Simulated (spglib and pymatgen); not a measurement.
This cell was written in a non-standard basis with a shifted origin.

```
CELL_PARAMETERS angstrom
      4.56298    -8.48194     4.77635
      8.59980    -3.57944     2.34618
      1.70345    -6.77679     8.18437
ATOMIC_POSITIONS crystal
  O  0.41593 0.49630 0.69337
  O  0.56221 0.68134 0.86205
  O  0.24100 0.07576 0.10432
  O  0.63141 0.04545 0.13478
  O  0.42910 0.40992 0.25914
  O  0.25417 0.98938 0.67009
  O  0.10789 0.80434 0.50141
  O  0.93465 0.54427 0.83272
  O  0.10618 0.73284 0.08206
  O  0.73545 0.94141 0.53074
  O  0.03869 0.44023 0.22868
  O  0.56392 0.75284 0.28140
  Se 0.73628 0.20830 0.95675
  Se 0.01970 0.92488 0.17333
  Se 0.65040 0.56080 0.19013
  Se 0.93382 0.27738 0.40671
  Ti 0.83505 0.74284 0.18173
  Ti 0.83505 0.74284 0.68173
```

Task: Determine the space group and list the independent atoms.

Result: Monoclinic, point group 2/m, Pearson symbol mP18; the primitive cell holds 18 atoms. Sites, in one of the equivalent choices of origin:

Space group P2₁/c (No. 14); a = 4.7643 Å, b = 8.3411 Å, c = 6.7997 Å, α = γ = 90.00°, β = 110.73°

| atom | site | symmetry | x | y | z |
|---|---|---|---|---|---|
| Ti | 2b | -1 | 0.5000 | 0.5000 | 0.5000 |
| Se | 4e | 1 | 0.1333 | 0.8583 | 0.3237 |
| O | 4e | 1 | 0.1657 | 0.3460 | 0.4075 |
| O | 4e | 1 | 0.5990 | 0.4480 | 0.2494 |
| O | 4e | 1 | 0.7611 | 0.1615 | 0.1715 |

Coordinates from mp-29260 of the Materials Project (computed, not measured). By spglib and pymatgen, symprec 0.01 Å.
